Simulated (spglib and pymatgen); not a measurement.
Space group I4₁md (No. 109); a = b = 4.2701 Å, c = 14.8661 Å, α = β = γ = 90.00°

| atom | site | symmetry | x | y | z |
|---|---|---|---|---|---|
| Ce | 4a | 2mm. | 0.0000 | 0.0000 | 0.0818 |
| Al | 4a | 2mm. | 0.0000 | 0.0000 | 0.6654 |
| Ge | 4a | 2mm. | 0.0000 | 0.0000 | 0.4997 |

Q: Describe the stacking of atomic layers parallel to (110) and the surface mesh of an ideal cut.

A: Surface mesh 6.039 Å × 8.023 Å, angle 112.1°, area 44.89 Å². The stacking repeats (up to a lateral shift) every 3.019 Å. Layers (atoms within 0.1 Å grouped), per mesh:

```json
[
 {"layer": "1", "height (Å)": "0.00", "atoms": "Al Ce Ge", "gap to next (Å)": "1.51"},
 {"layer": "2", "height (Å)": "1.51", "atoms": "Al Ce Ge", "gap to next (Å)": "1.51"}
]
```

Coordinates from mp-1206928 of the Materials Project (computed, not measured). Worked out with spglib and pymatgen to 0.01 Å.
